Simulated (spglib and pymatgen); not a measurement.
Simulated powder pattern, Co Kα, λ = 1.79026 Å (kinematic, ideal powder, no thermal factors, no anomalous dispersion; the 14 strongest lines at most, above 1 %, up to 2θ = 90°):

```csv
2θ (°),I/Imax (%)
14.06,11
26.31,6.6
36.24,92
38.82,100
43.09,6.7
48.95,5.6
54.15,30
59.37,16
68.60,29
70.28,18
72.56,12
83.31,12
86.12,5.8
88.28,8.1
```

**Question.** Which structure gives this pattern?
A. SnS2, P-3m1 (No. 164), a = b = 3.6743 Å, c = 6.2288 Å, α = β = 90.00°, γ = 120.00°
B. BaSn5, P6/mmm (No. 191), a = b = 5.3874 Å, c = 7.3131 Å, α = β = 90.00°, γ = 120.00°
C. SnO, P4/nmm, origin choice 1 (No. 129), a = b = 3.8137 Å, c = 4.8869 Å, α = β = γ = 90.00°
D. Ba5Sn3, I4/mcm (No. 140), a = b = 9.0857 Å, c = 17.2717 Å, α = β = γ = 90.00°

**Answer.** B, BaSn5, P6/mmm (No. 191), a = b = 5.3874 Å, c = 7.3131 Å, α = β = 90.00°, γ = 120.00°

Other candidates: SnO, DFT-relaxed, Materials Project mp-2097; SnS2, DFT-relaxed, Materials Project mp-1170; Ba5Sn3, DFT-relaxed, Materials Project mp-17325.

Coordinates from mp-571353 of the Materials Project (computed, not measured). By spglib and pymatgen, symprec 0.01 Å.
